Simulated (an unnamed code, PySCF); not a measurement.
Cl2F2HMoN, SMILES [NH]=[Mo]([F])([F])([Cl])[Cl], multiplicity 1. Atoms are numbered in the order given.

```xyz
7

Mo     0.0000     0.0000     0.1307
N      0.0000     0.0000     1.7999
H      0.0000     0.0000     2.8189
F      1.7984     0.0000    -0.2922
F     -1.7984     0.0000    -0.2922
Cl     0.0000     2.2254    -0.4401
Cl     0.0000    -2.2254    -0.4401
```

Coordinates come from a PBE0-D3(BJ)/def2-SVP optimisation. The spin state was assumed, not searched. The structure was generated by enumeration; whether it is a known compound was not checked. The def2 effective core potentials stand for the cores of Mo; spin–orbit coupling is left out.

Two levels are set side by side: PBE-D3(BJ)/def2-SVP (unnamed code) and PBE0-D3(BJ)/def2-SVP (unnamed code). Each level has its own optimised geometry; the coordinates shown are those of the second. Frequencies come from the Hessian of PySCF at each geometry. Differences are taken from unrounded values.

```
quantity                            PBE0-D3(BJ)
----------------------------------  -----------
mean bond length (Å)                      1.830
bond Mo1–N2 (Å)                           1.669
bond Mo1–F4 (Å)                           1.847
bond Mo1–F5 (Å)                           1.847
bond Mo1–Cl6 (Å)                          2.297
bond Mo1–Cl7 (Å)                          2.297
bond N2–H3 (Å)                            1.019
highest harmonic wavenumber (cm⁻¹)         3642
mean harmonic wavenumber (cm⁻¹)             630
zero-point energy (kcal/mol)              13.51
```

What does PBE-D3(BJ) give, and how far is it from PBE0-D3(BJ)? (An estimate is asked for; the answer gives what the named calculation found.)


| quantity | PBE-D3(BJ) | PBE-D3(BJ) minus PBE0-D3(BJ) |
|---|---|---|
| mean bond length (Å) | 1.848 | 0.018 |
| bond Mo1–N2 (Å) | 1.696 | 0.027 |
| bond Mo1–F4 (Å) | 1.868 | 0.021 |
| bond Mo1–F5 (Å) | 1.868 | 0.021 |
| bond Mo1–Cl6 (Å) | 2.315 | 0.018 |
| bond Mo1–Cl7 (Å) | 2.315 | 0.018 |
| bond N2–H3 (Å) | 1.026 | 0.007 |
| highest harmonic wavenumber (cm⁻¹) | 3540 | -103 |
| mean harmonic wavenumber (cm⁻¹) | 604 | -27 |
| zero-point energy (kcal/mol) | 12.94 | -0.57 |

Exact exchange shortens and stiffens bonds; PBE has none. Differences between two approximate levels are no errors against the true value.
